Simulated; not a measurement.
**A computed optical spectrum**

Method: LDA, independent particles, without spin-orbit coupling, line width 0.05 eV (Gaussian); metals get a typed carrier damping. The response is along the first axis of the cell.

E (eV), absorbance (%) and a bar:
```
     0.00       0.00 
     0.25       0.00 
     0.50       0.00 
     0.75       0.00 
     1.00       0.00 
     1.25       0.00 
     1.50       0.00 
     1.75       0.00 
     2.00       0.00 
     2.25       0.00 
     2.50       0.68 #
     2.75       2.78 #####
     3.00       2.63 #####
     3.25       2.48 #####
     3.50       2.19 ####
     3.75       4.92 #########
     4.00       4.43 ########
     4.25      10.16 ###################
     4.50      10.33 ####################
     4.75       8.42 ################
     5.00      15.71 ##############################
     5.25       9.94 ###################
     5.50       7.27 ##############
     5.75       6.59 #############
     6.00       4.29 ########
     6.25       9.13 #################
     6.50       7.58 ##############
     6.75      11.69 ######################
     7.00       9.21 ##################
     7.25       7.50 ##############
     7.50       7.71 ###############
     7.75       7.20 ##############
     8.00       9.58 ##################
     8.25       8.13 ################
     8.50       8.54 ################
     8.75       8.45 ################
     9.00       7.91 ###############
     9.25       4.94 #########
     9.50       7.90 ###############
     9.75       4.62 #########
    10.00       6.36 ############
    10.25       6.01 ###########
    10.50       4.78 #########
    10.75       4.38 ########
    11.00       4.36 ########
    11.25       6.15 ############
    11.50       8.17 ################
    11.75       6.40 ############
    12.00       6.18 ############
```

Q: To which candidate does it belong?
A. WS2 sheet (P-6m2)
B. CdH2S2 sheet (P-3m1)
C. H2PtO2 sheet (C2/m)

A: B. CdH2S2 sheet (P-3m1): least direct gap 2.33 eV, static polarisability 2.12 Å, strongest peak along the first axis at 5.05 eV. The others: H2PtO2 sheet (C2/m), least direct gap 2.46 eV, static polarisability 1.53 Å, strongest peak along the first axis at 5.61 eV; WS2 sheet (P-6m2), least direct gap 1.79 eV, static polarisability 6.75 Å, strongest peak along the first axis at 3.05 eV.

Note: cells built here by substitution need not match a known phase.

Wall times in the study that this comes from, which may hold more runs than are used here (cutoff 420 eV), on shared hosts:

| run | level | formula | atoms | k-mesh | dense mesh | hardware | wall time |
| --- | --- | --- | --- | --- | --- | --- | --- |
| cell relaxation | PBE | CdH2S2 | 5 | 7×7×1 | – | 4 threads of Intel Xeon Platinum 8488C (Sapphire Rapids) | 16 s |
| SCF and bands | PBE | CdH2S2 | 5 | 7×7×1 | – | 4 threads of Intel Xeon Platinum 8488C (Sapphire Rapids) | 3.3 s |
| SCF and optical response | LDA | CdH2S2 | 5 | 7×7×1 | 12×12×1 | 4 threads of Intel Xeon Platinum 8488C (Sapphire Rapids) | 15 s |
| cell relaxation | PBE | H2PtO2 | 5 | 9×9×1 | – | 4 threads of Intel Xeon Platinum 8375C at 2.90GHz (Ice Lake) | 2 min |
| SCF and bands | PBE | H2PtO2 | 5 | 9×9×1 | – | 4 threads of Intel Xeon Platinum 8375C at 2.90GHz (Ice Lake) | 3.8 s |
| SCF and optical response | LDA | H2PtO2 | 5 | 9×9×1 | 12×12×1 | 4 threads of Intel Xeon Platinum 8375C at 2.90GHz (Ice Lake) | 17 s |
| cell relaxation | PBE | WS2 | 3 | 9×9×1 | – | 4 threads of Arm Neoverse V2 | 8.1 s |
| SCF and bands | PBE | WS2 | 3 | 10×10×1 | – | 4 threads of Arm Neoverse V2 | 3.8 s |
| SCF and optical response | LDA | WS2 | 3 | 10×10×1 | 18×18×1 | 4 threads of Arm Neoverse V2 | 31 s |

[Logs are printed without paths, hosts, clocks, repeated set-up lines and the standing remarks that a program may print on its own settings, such as how far it seeks lower states.]
